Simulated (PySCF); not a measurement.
Gas-phase reaction: 3 AlHCl₂ + C₃H₆ (propylene) → 3 Al(CH₃)Cl₂

Method: PySCF energies plus ideal-gas RRHO corrections (1 bar). † marks an energy on the PBE0/def2-TZVP geometry and frequencies; other levels use their own. CCSD(T) freezes the core. 6-31G* has spherical d functions here. All species are closed-shell singlets. B3LYP is the form with VWN-RPA correlation. Methyl groups turn as free rotors in Al(CH₃)Cl₂. AlHCl₂, Al(CH₃)Cl₂: computed as isolated molecules; such fragments, hydroxides, amides, oligomers or adducts are transient or little studied in the gas. CCSD(T) isn't extrapolated to the basis-set limit; its ΔH°(298 K) is -199.2 kJ in def2-SVP and -227.1 kJ in def2-TZVPP. The harmonic model lacks anharmonicity and excited electronic states, which grow with temperature; levels with a mode under 35 cm⁻¹ are left out. Internal rotation in C₃H₆ (propylene) is treated as a harmonic vibration of one conformer, which makes the entropy rough.

```csv
level,"ΔE electronic, kJ","ΔH°(298 K), kJ","ΔS°(298 K), J/K","ΔG°(2500 K), kJ"
B3LYP/6-31G*,-232,-212,-129,109
CCSD(T)/def2-SVP†,-217,-199,-128,116
HF/6-31G*,-205,-186,-130,134
HF/def2-TZVP†,-201,-183,-128,133
M06-2X/def2-TZVP†,-269,-251,-128,64
PBE/def2-SVP,-246,-228,-128,86
PBE0/def2-QZVP†,-260,-241,-128,74
PBE0/def2-SVP†,-257,-239,-128,77
LDA/def2-TZVP†,-280,-262,-128,54
ωB97X-V/def2-TZVP†,-252,-234,-128,82
```
ΔH° is lowest at LDA/def2-TZVP† and highest at HF/def2-TZVP†. No reference value is set beside these.
